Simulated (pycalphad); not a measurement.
Source of the numbers: pycalphad with the COST 507 light-alloy database (1999); pressure 1 atm. No gas phase is included, though pure Ti would boil below 3850 K. The database dates from 1999; later assessments differ in places, in temperatures and in the compounds included. Kinetics are ignored, which matters at the lower temperatures.

Problem. How does the equilibrium phase assembly of W-22.2Ti (at.%) change on cooling from 3850 K to 550 K?

Solution. 
| T (K) | phases above | phases below |
|---|---|---|
| 3414.8 | liquid | bcc + liquid |
| 2644.5 | bcc + liquid | bcc |
| 775.8 | bcc | bcc + hcp |
Changes were sought between steps of 75 K, so a narrower field can be missed.
